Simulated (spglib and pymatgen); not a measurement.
# CsFeCoF$_{6}$ in Imma

Space group Imma (No. 74); a = 7.390 Å, b = 7.535 Å, c = 10.570 Å, α = β = γ = 90.00°

```json
[
 {"atom": "Cs", "site": "4e", "symmetry": "mm2", "x": "0.0000", "y": "0.2500", "z": "0.6229"},
 {"atom": "Fe", "site": "4a", "symmetry": "2/m..", "x": "0.0000", "y": "0.0000", "z": "0.0000"},
 {"atom": "Co", "site": "4c", "symmetry": ".2/m.", "x": "0.2500", "y": "0.2500", "z": "0.2500"},
 {"atom": "F", "site": "4e", "symmetry": "mm2", "x": "0.0000", "y": "0.7500", "z": "0.0668"},
 {"atom": "F", "site": "4e", "symmetry": "mm2", "x": "0.0000", "y": "0.2500", "z": "0.3223"},
 {"atom": "F", "site": "16j", "symmetry": "1", "x": "0.1901", "y": "0.0498", "z": "0.1209"}
]
```

Question: Generate every atomic position in the conventional cell.

Answer: 36 atoms, in fractional coordinates:

| atom | x | y | z |
|---|---|---|---|
| Cs | 0.0000 | 0.2500 | 0.6229 |
| Cs | 0.0000 | 0.7500 | 0.3771 |
| Cs | 0.5000 | 0.2500 | 0.8771 |
| Cs | 0.5000 | 0.7500 | 0.1229 |
| Fe | 0.0000 | 0.0000 | 0.0000 |
| Fe | 0.0000 | 0.5000 | 0.0000 |
| Fe | 0.5000 | 0.0000 | 0.5000 |
| Fe | 0.5000 | 0.5000 | 0.5000 |
| Co | 0.2500 | 0.2500 | 0.2500 |
| Co | 0.2500 | 0.7500 | 0.7500 |
| Co | 0.7500 | 0.2500 | 0.2500 |
| Co | 0.7500 | 0.7500 | 0.7500 |
| F | 0.0000 | 0.2500 | 0.9332 |
| F | 0.0000 | 0.7500 | 0.0668 |
| F | 0.5000 | 0.2500 | 0.5668 |
| F | 0.5000 | 0.7500 | 0.4332 |
| F | 0.0000 | 0.2500 | 0.3223 |
| F | 0.0000 | 0.7500 | 0.6777 |
| F | 0.5000 | 0.2500 | 0.1777 |
| F | 0.5000 | 0.7500 | 0.8223 |
| F | 0.1901 | 0.0498 | 0.1209 |
| F | 0.1901 | 0.4502 | 0.1209 |
| F | 0.1901 | 0.5498 | 0.8791 |
| F | 0.1901 | 0.9502 | 0.8791 |
| F | 0.3099 | 0.0498 | 0.3791 |
| F | 0.3099 | 0.4502 | 0.3791 |
| F | 0.3099 | 0.5498 | 0.6209 |
| F | 0.3099 | 0.9502 | 0.6209 |
| F | 0.6901 | 0.0498 | 0.3791 |
| F | 0.6901 | 0.4502 | 0.3791 |
| F | 0.6901 | 0.5498 | 0.6209 |
| F | 0.6901 | 0.9502 | 0.6209 |
| F | 0.8099 | 0.0498 | 0.1209 |
| F | 0.8099 | 0.4502 | 0.1209 |
| F | 0.8099 | 0.5498 | 0.8791 |
| F | 0.8099 | 0.9502 | 0.8791 |

The structure is the DFT-relaxed one (GGA, GGA+U or r2SCAN) of Materials Project entry mp-1226043. (spglib and pymatgen; tolerance 0.01 Å.)
